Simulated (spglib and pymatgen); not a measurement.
# Cs$_{2}$SnF$_{6}$ in P-3m1

Space group P-3m1 (No. 164); a = b = 6.304 Å, c = 5.004 Å, α = β = 90.00°, γ = 120.00°

```json
[
 {"atom": "Cs", "site": "2d", "symmetry": "3m.", "x": "0.3333", "y": "0.6667", "z": "0.3031"},
 {"atom": "Sn", "site": "1a", "symmetry": "-3m.", "x": "0.0000", "y": "0.0000", "z": "0.0000"},
 {"atom": "F", "site": "6i", "symmetry": ".m.", "x": "0.3033", "y": "0.1517", "z": "0.2190"}
]
```

Task: Do the factor-group analysis of the Γ-point phonons.

Result: Point group -3m, 9 atoms in the primitive cell, 27 modes. Γ = 3A1g + A2g + 4Eg + A1u + 4A2u + 5Eu. Acoustic: A2u + Eu. IR active: 3A2u + 4Eu. Raman active: 3A1g + 4Eg. Silent: A2g + A1u. (Labels as in phonopy's character tables, standard setting.)

Coordinates from mp-7297 of the Materials Project (computed, not measured). By spglib and pymatgen, symprec 0.01 Å.
